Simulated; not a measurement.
The band gap in a series of structures.

Cell A: a slab of Si (diamond, Fd-3m) cut along (110), 16 atoms, rectangular cell of 3.87 × 5.47 Å (21.2 Å²), symmetry Pmna within 0.02 Å, 12.1 Å thick under 16 Å of vacuum, in-plane vectors held at the crystal's; planes from bottom to top: H2 | Si2 × 6 | H2; added, foreign or displaced atoms, above the top plane and below the bottom plane: four times H bound to 1 Si at 1.50 Å; spin state with PBE: run without spin, k-point mesh 6×4×1.
```xyz
16
Lattice="3.8677 0.0000 0.0000 0.0000 5.4697 0.0000 0.0000 0.0000 28.1201" Properties=species:S:1:pos:R:3 pbc="T T T"
Si     1.9338     2.7367    11.1668
Si     1.9338     1.3534     9.2530
Si     0.0000     0.0140     9.2530
Si     0.0000     4.1004    11.1668
Si     0.0000     0.0012    13.0949
Si     0.0000     4.1011    15.0252
Si     1.9338     1.3663    13.0949
Si     1.9338     2.7360    15.0252
Si     1.9338     2.7489    18.8671
Si     1.9338     1.3655    16.9534
Si     0.0000     0.0019    16.9534
Si     3.8677     4.0883    18.8671
H      1.9338     2.2213     8.0251
H      0.0000     4.6158     8.0251
H      1.9338     1.8810    20.0951
H      3.8677     4.9562    20.0951
```

Cell B: a slab of Si (diamond, Fd-3m) cut along (110), 24 atoms, rectangular cell of 3.87 × 5.47 Å (21.2 Å²), symmetry Pmna within 0.02 Å, 19.8 Å thick under 16 Å of vacuum, in-plane vectors held at the crystal's; planes from bottom to top: H2 | Si2 × 10 | H2; added, foreign or displaced atoms, above the top plane and below the bottom plane: four times H bound to 1 Si at 1.50 Å; spin state with PBE: run without spin, k-point mesh 6×4×1.
```xyz
24
Lattice="3.8677 0.0000 0.0000 0.0000 5.4697 0.0000 0.0000 0.0000 35.8555" Properties=species:S:1:pos:R:3 pbc="T T T"
Si     1.9338     2.7378    11.1687
Si     1.9338     1.3535     9.2576
Si     3.8677     0.0139     9.2576
Si     3.8677     4.0994    11.1687
Si     3.8677     0.0016    13.0974
Si     3.8677     4.1011    15.0302
Si     1.9338     1.3658    13.0974
Si     1.9338     2.7360    15.0302
Si     1.9338     2.7362    18.8935
Si     1.9338     1.3660    16.9619
Si     3.8677     0.0014    16.9619
Si     3.8677     4.1009    18.8935
Si     3.8677     0.0012    20.8253
Si     0.0000     4.1007    22.7580
Si     1.9338     1.3662    20.8253
Si     1.9338     2.7365    22.7580
Si     1.9338     2.7488    26.5979
Si     1.9338     1.3645    24.6867
Si     3.8677     0.0029    24.6867
Si     3.8677     4.0884    26.5979
H      1.9338     2.2147     8.0250
H      3.8677     4.6225     8.0250
H      1.9338     1.8876    27.8304
H      3.8677     4.9495    27.8304
```

Computed with an electronic-structure code (plane waves, PAW), its PAW set soft_1, cutoff 420 eV, 500 eV for r2SCAN. The structures are at rest with PBE, within the held lattices; other levels are single points on them. HSE06 runs on coarser k-point meshes, which give the PBE gaps of the finer ones within 0.03 eV. Neutral cells; Fermi-Dirac smearing of at most 0.05 eV in the solids, energies taken to zero width. The lattices are those relaxed with PBE, so at other levels the solids can be strained, which adds to the spread. Larger cells are relaxed from a start prepared with the learned potential CHGNet, on a coarser mesh till forces fall under 0.03 eV/Å, which some starts already meet. Cells are local rest points, mostly with their start's symmetry. No correction for cell size. A dispersion term ran beside these levels; it doesn't touch the electrons. Gaps are highest filled to lowest empty Kohn-Sham level on the run's k-point mesh, states of defects and surfaces included; edges off the mesh make the true gap smaller, and under 0.08 eV counts as none; a gap is called direct where the least direct separation is within 0.02 eV of it.

### Question
What does PBE give for the band gap of each cell (eV)?

### Answer
| system | PBE |
|---|---|
| A | 0.99 |
| B | 0.85 |

With PBE the value of A exceeds that of B by 0.14 eV.

### Question
Does the picture change with the functional?

### Answer
```tsv
system	r2SCAN	HSE06
A	1.20	1.62
B	1.05	1.46
```

With r2SCAN the value of A exceeds that of B by 0.15 eV. With HSE06 the value of A exceeds that of B by 0.16 eV.

The program is a first-principles code.
